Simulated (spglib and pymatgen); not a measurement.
Simulated powder pattern, Co Kα, λ = 1.79026 Å (kinematic, ideal powder, no thermal factors, no anomalous dispersion; the 14 strongest lines at most, above 1 %, up to 2θ = 90°):

| 2θ (°) | I/Imax (%) |
|---|---|
| 18.24 | 28 |
| 20.66 | 100 |
| 25.52 | 39 |
| 26.28 | 43 |
| 32.74 | 48 |
| 32.83 | 46 |
| 33.67 | 29 |
| 34.57 | 31 |
| 36.96 | 53 |
| 36.98 | 20 |
| 41.01 | 32 |
| 51.56 | 20 |
| 51.96 | 31 |
| 57.35 | 19 |

Task: Pick the candidate that matches the pattern.
A) Nd3FeO6, Cmc2₁ (No. 36), a = 9.2049 Å, b = 11.5396 Å, c = 5.6203 Å, α = β = γ = 90.00°
B) Nd(BO2)3, C2/c (No. 15), a = 9.7850 Å, b = 8.1047 Å, c = 6.3502 Å, α = γ = 90.00°, β = 126.42°
C) NdNiO3, Pnma (No. 62), a = 5.3886 Å, b = 7.6045 Å, c = 5.3838 Å, α = β = γ = 90.00°
D) NdMnO3, Pnma (No. 62), a = 5.5950 Å, b = 7.7439 Å, c = 5.4390 Å, α = β = γ = 90.00°

Result: B, Nd(BO2)3, C2/c (No. 15), a = 9.7850 Å, b = 8.1047 Å, c = 6.3502 Å, α = γ = 90.00°, β = 126.42°

Other candidates: NdNiO3, DFT-relaxed, Materials Project mp-22106; NdMnO3, DFT-relaxed, Materials Project mp-20852; Nd3FeO6, DFT-relaxed, Materials Project mp-1186277.

Coordinates from mp-3615 of the Materials Project (computed, not measured). (spglib and pymatgen; tolerance 0.01 Å.)
